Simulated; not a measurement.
An input for the program (LaGaO3 (R-3c)):

```yaml
crystal:
  lattice:
    - [2.77145, 1.6000974035, 4.4776]
    - [-2.77145, 1.6000974035, 4.4776]
    - [0.0, -3.2001948071, 4.4776]
  atoms:
    - { symbol: La, position: [0.25, 0.25, 0.25] }
    - { symbol: La, position: [0.75, 0.75, 0.75] }
    - { symbol: Ga, position: [0.0, 0.0, 0.0] }
    - { symbol: Ga, position: [0.5, 0.5, 0.5] }
    - { symbol: O, position: [0.8048, 0.6952, 0.25] }
    - { symbol: O, position: [0.25, 0.8048, 0.6952] }
    - { symbol: O, position: [0.6952, 0.25, 0.8048] }
    - { symbol: O, position: [0.1952, 0.3048, 0.75] }
    - { symbol: O, position: [0.75, 0.1952, 0.3048] }
    - { symbol: O, position: [0.3048, 0.75, 0.1952] }
kpoints:
  mp_grid: { grid: [6, 6, 6] }
hamiltonian:
  xc: lda
scf:
  occupations: { method: fixed }
gw:
  n_empty_bands: 81
  ecut_chi: 110
  qp_bands: [v1, c1]
  qp_kpoints: []
  bse:
    transition_bands: [v4, c2]
    qp_source: scissors
    spin: singlet
    broadening: 0.1
    e_max: 8
    de: 0.05
    n_excitons: 8
    scissors: 1.678
```

```sh
dft run input.yaml --threads 3 --pin off --max-ram 92160MiB --backend cuda --events-out ev --progress --plain --runs-dir out --devices 1 --max-vram 13GiB
```

Q: Estimate wall time and host memory on 1 × NVIDIA H100 80GB HBM3 (shared by 6 runs) with 3 threads of AMD EPYC 7R13 (Zen 3), shared host.

It took 65 s; on shared hardware allow 32 s to 2.2 min. Peak host memory was 2.4 GiB. The sizes that set the cost: 2319 plane waves a state, 32 irreducible k points, 123 bands summed, 331 plane waves in the screening, 1749 rows in the electron-hole matrix and 7 SCF cycles.

The kernel grows as the square of the matrix size, and full diagonalisation as its cube.

[Paths, hosts, dates, memory and timing lines, banners, echoed tables and standing remarks are left out of the program output.]

[Logs are printed without paths, hosts, clocks, repeated set-up lines and the standing remarks that a program may print on its own settings, such as how far it seeks lower states.]

[Runs of the session that timed out or met a known fault of the program may be left out.]

[Cells called generated may have been cut or substituted from an entry of the Crystallography Open Database or the Materials Project.]

[Hosts, paths, dates, database ids (printed as entryN), source tags and the programs' standing remarks are cut or masked in the printed files.]
